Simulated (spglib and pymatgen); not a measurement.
Space group Amm2 (No. 38); a = 8.2901 Å, b = 5.3931 Å, c = 9.2383 Å, α = 90.00°, β = 90.00°, γ = 90.00°

```csv
atom,site,symmetry,x,y,z
Zr,4c,.m.,0.2082,0.0000,0.3346
Zr,4c,.m.,0.3225,0.0000,0.6702
Al,4c,.m.,0.2547,0.0000,0.9944
Al,4d,m..,0.0000,0.2580,0.0868
Ir,2a,mm2,0.0000,0.0000,0.8305
Ir,4e,m..,0.5000,0.2463,0.4158
Ir,2b,mm2,0.5000,0.5000,0.6662
```

**Question.** How many optical modes are there at Γ, of which symmetry, and which show in IR and Raman spectra?

**Answer.** Point group mm2, 12 atoms in the primitive cell, 36 modes. Γ = 12A1 + 5A2 + 10B1 + 9B2. Acoustic: A1 + B1 + B2. IR active: 11A1 + 9B1 + 8B2. Raman active: 11A1 + 5A2 + 9B1 + 8B2. Silent: none. (Labels as in phonopy's character tables, standard setting.)

Structure: Materials Project mp-1215327, relaxed with DFT. Worked out with spglib and pymatgen to 0.01 Å.
